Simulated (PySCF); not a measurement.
Gas-phase reaction: Ga2H6 + N2 + 6 H ⇌ 2 GaH3.NH3

Energies from PySCF, thermal terms from the rigid-rotor harmonic-oscillator model, ideal gas at 1 bar. † marks an energy on the PBE0/def2-TZVP geometry and frequencies; other levels use their own. CCSD(T) freezes the core. 6-31G* has spherical d functions here. Open shells (unrestricted): H (multiplicity 2); the rest are closed-shell singlets. B3LYP is the form with VWN-RPA correlation. Ga: all electrons, no relativistic terms. Adducts (GaH3.NH3) have no counterpoise correction, and HF, PBE, BLYP, B3LYP and PBE0 lack dispersion. Ga2H6, GaH3.NH3: computed as isolated molecules; such fragments, hydroxides, amides, oligomers or adducts are transient or little studied in the gas. CCSD(T) isn't extrapolated to the basis-set limit; its ΔH°(298 K) is -1387.9 kJ in def2-SVP and -1443.2 kJ in def2-TZVPP. The harmonic model lacks anharmonicity and excited electronic states, which grow with temperature; levels with a mode under 35 cm⁻¹ are left out. Soft modes under 120 cm⁻¹ make the harmonic entropy rough for GaH3.NH3.

ΔH° and ΔS° at 298 K: B3LYP/6-31G* -1469 kJ, -611 J/K; B3LYP/def2-TZVP† -1461 kJ, -609 J/K; BLYP/def2-TZVP† -1414 kJ, -609 J/K; CCSD(T)/def2-TZVPP† -1443 kJ, -609 J/K; HF/def2-TZVP† -1119 kJ, -609 J/K.

Question: With the heat capacities included, give log10 K (1 bar) at 600, 800, 1000, 1200, 2000 K from B3LYP/6-31G*, B3LYP/def2-TZVP†, BLYP/def2-TZVP†, CCSD(T)/def2-TZVPP†, HF/def2-TZVP†.

Answer: 
```json
[
 {"T (K)": "600", "B3LYP/6-31G*": "95.3", "B3LYP/def2-TZVP†": "94.6", "BLYP/def2-TZVP†": "90.5", "CCSD(T)/def2-TZVPP†": "93.1", "HF/def2-TZVP†": "64.9"},
 {"T (K)": "800", "B3LYP/6-31G*": "62.7", "B3LYP/def2-TZVP†": "62.3", "BLYP/def2-TZVP†": "59.2", "CCSD(T)/def2-TZVPP†": "61.1", "HF/def2-TZVP†": "40.0"},
 {"T (K)": "1000", "B3LYP/6-31G*": "43.1", "B3LYP/def2-TZVP†": "42.8", "BLYP/def2-TZVP†": "40.3", "CCSD(T)/def2-TZVPP†": "41.8", "HF/def2-TZVP†": "24.9"},
 {"T (K)": "1200", "B3LYP/6-31G*": "29.9", "B3LYP/def2-TZVP†": "29.7", "BLYP/def2-TZVP†": "27.6", "CCSD(T)/def2-TZVPP†": "28.9", "HF/def2-TZVP†": "14.8"},
 {"T (K)": "2000", "B3LYP/6-31G*": "3.5", "B3LYP/def2-TZVP†": "3.4", "BLYP/def2-TZVP†": "2.2", "CCSD(T)/def2-TZVPP†": "3.0", "HF/def2-TZVP†": "-5.5"}
]
```
